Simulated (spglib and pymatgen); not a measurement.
Space group Fm-3m (No. 225); a = b = c = 11.2588 Å, α = β = γ = 90.00°

| atom | site | symmetry | x | y | z |
|---|---|---|---|---|---|
| Cs | 8c | -43m | 0.2500 | 0.2500 | 0.2500 |
| Li | 4b | m-3m | 0.5000 | 0.5000 | 0.5000 |
| Sb | 4a | m-3m | 0.0000 | 0.0000 | 0.0000 |
| Br | 24e | 4m.m | 0.0000 | 0.0000 | 0.2511 |

Question: Compute the powder pattern for neutron radiation (λ = 1.5401 Å).

Answer: Simulated powder pattern, neutron, λ = 1.5401 Å (kinematic, ideal powder, no thermal factors, coherent scattering alone; the 30 strongest lines at most, above 1 %, up to 2θ = 90°):

```tsv
2θ (°)	d (Å)	I/Imax (%)	hkl
13.61	6.500	8.8	(111)
15.72	5.629	4.0	(200)
26.22	3.395	8.1	(311)
27.41	3.250	100	(222)
31.76	2.815	76	(400)
34.69	2.583	5.3	(331)
35.62	2.518	3.3	(420)
41.64	2.167	4.2	(511)+(333)
45.52	1.990	79	(440)
47.74	1.903	4.9	(531)
48.46	1.876	2.4	(442)+(600)
53.29	1.717	2.3	(533)
53.96	1.697	89	(622)
56.57	1.625	37	(444)
58.48	1.577	3.6	(711)+(551)
59.10	1.561	1.4	(640)
63.38	1.466	5.6	(731)+(553)
66.35	1.407	22	(800)
68.09	1.375	2.1	(733)
68.67	1.365	2.2	(644)+(820)
72.64	1.300	3.2	(751)+(555)
73.20	1.291	57	(662)
75.43	1.259	73	(840)
77.09	1.236	3.9	(753)+(911)
77.64	1.228	1.9	(842)
81.45	1.180	2.0	(931)
84.16	1.149	65	(844)
85.77	1.132	3.8	(771)+(933)
86.31	1.126	1.1	(860)+(10 0 0)
```

The structure is the DFT-relaxed one (GGA, GGA+U or r2SCAN) of Materials Project entry mp-1111835. By spglib and pymatgen, symprec 0.01 Å.
